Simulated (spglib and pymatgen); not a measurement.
TmMg in Pm-3m

Space group Pm-3m (No. 221); a = b = c = 3.747 Å, α = β = γ = 90.00°

| atom | site | symmetry | x | y | z |
|---|---|---|---|---|---|
| Tm | 1b | m-3m | 0.5000 | 0.5000 | 0.5000 |
| Mg | 1a | m-3m | 0.0000 | 0.0000 | 0.0000 |

### Question
Do the factor-group analysis of the Γ-point phonons.

### Answer
Point group m-3m, 2 atoms in the primitive cell, 6 modes. Γ = 2T1u. Acoustic: T1u. IR active: T1u. Raman active: none. Silent: none. (Labels as in phonopy's character tables, standard setting.)

### Question
State what symmetry allows for the dielectric, piezoelectric and elastic tensors.

### Answer
- Point group = m-3m
- Centre of inversion = yes
- Chiral (Sohncke) group = no
- Spontaneous polarisation = forbidden
- Dielectric tensor = 1 independent; non-zero ε11, ε22, ε33
- Piezoelectric tensor = all zero
- Elastic tensor = 3 independent; non-zero C11, C12, C13, C22, C23, C33, C44, C55, C66

(Cartesian frame: a along x, b in the xy plane; Voigt indices.)

Coordinates from mp-1505 of the Materials Project (computed, not measured). Analysis: spglib and pymatgen, 0.01 Å.
